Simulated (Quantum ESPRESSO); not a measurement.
# How field gradients follow strain in Rb2LiBiF6 (Fm-3m)

```xyz
10
Lattice="0.0000 4.4266 4.4266 4.4266 0.0000 4.4266 4.4266 4.4266 0.0000" Properties=species:S:1:pos:R:3 pbc="T T T"
Rb     2.2133     2.2133     2.2133
Rb     6.6399     6.6399     6.6399
Li     4.4266     4.4266     4.4266
Bi     0.0000     0.0000     0.0000
F      4.4266     4.4266     2.2798
F      4.4266     4.4266     6.5734
F      2.2798     4.4266     4.4266
F      6.5734     4.4266     4.4266
F      4.4266     2.2798     4.4266
F      4.4266     6.5734     4.4266
```
Geometry: a computed entry of the Materials Project; it was not checked against measured cells. It is Rb2LiBiF6 in Fm-3m; whether this form has been observed was not checked. Stability against distortions was not tested.

Isotropic strain: all lattice vectors are scaled together, so the volume changes by about three times as much; fractional positions kept.

Method: field gradients by the PAW reconstruction of the field gradient on a scalar-relativistic PBE ground state (a modified build of Quantum ESPRESSO, JTH datasets), 22.5 Ha, k-mesh 5×5×5 through Γ. Values are those of the named site's first atom. Cores are frozen. Against all-electron runs on small test molecules, this scheme's |Vzz| missed by +6 % on Li, −6 to +4 % (−29 % in KF) on F. Rb, Bi had no test against all-electron runs. Spin–orbit coupling is left out, a limit on Bi. Static lattice: thermal averaging is not included.

Unchanged cell: Vzz F (a.u.) = 0.566.

Q: How do these values move along the path (lattice scale factor: 0.98, 1.02)?

A: 
| lattice scale factor | Vzz F (a.u.) |
|---|---|
| 0.98 | 0.501 |
| 1 | 0.566 |
| 1.02 | 0.627 |
